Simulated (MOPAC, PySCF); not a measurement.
Molecule: C2HO2 (charge 0, doublet). SMILES: O=[C]C=O
Geometry from a B3LYP-D3(BJ)/def2-TZVP (unnamed code) optimisation:
```xyz
5

C      0.4147     0.5016     0.0051
C      0.0786    -0.8456    -0.0088
O      0.6406     1.6312     0.0168
O     -1.1265    -1.1808    -0.0119
H      0.9280    -1.5394    -0.0163
```
Charge 0, spin multiplicity 2.

Unscaled harmonic wavenumbers (cm⁻¹) in rising order, each level at the stationary point that it reaches from this structure (no distance between atoms moves by over 0.3 Å); the order of modes can differ between levels, and a negative number is imaginary. B3LYP-D3(BJ)/def2-TZVP (PySCF, at the structure above): 188, 256, 681, 779, 992, 1343, 1464, 2160, 3014.

AM1 (MOPAC): -293, 264, 735, 843, 1101, 1306, 1874, 2407, 3096. Zero-point energy 16.6 against 15.6 kcal/mol; where all levels lie over 400 cm⁻¹, the wavenumbers are on average 1.095 times those of B3LYP-D3(BJ)/def2-TZVP. This level finds the structure a saddle point. The zero-point energy leaves imaginary modes out.

PM3 (MOPAC): 186, 379, 559, 934, 955, 1164, 1936, 2219, 2928. Zero-point energy 16.1 against 15.6 kcal/mol; where all levels lie over 400 cm⁻¹, the wavenumbers are on average 1.024 times those of B3LYP-D3(BJ)/def2-TZVP.

PM6 (MOPAC): -128, 235, 673, 834, 1026, 1226, 1633, 2169, 2650. Zero-point energy 14.9 against 15.6 kcal/mol; where all levels lie over 400 cm⁻¹, the wavenumbers are on average 1.001 times those of B3LYP-D3(BJ)/def2-TZVP. This level finds the structure a saddle point. The zero-point energy leaves imaginary modes out.

PM7 (MOPAC): -122, 242, 677, 857, 1073, 1260, 1672, 2216, 2656. Zero-point energy 15.2 against 15.6 kcal/mol; where all levels lie over 400 cm⁻¹, the wavenumbers are on average 1.023 times those of B3LYP-D3(BJ)/def2-TZVP. This level finds the structure a saddle point. The zero-point energy leaves imaginary modes out.
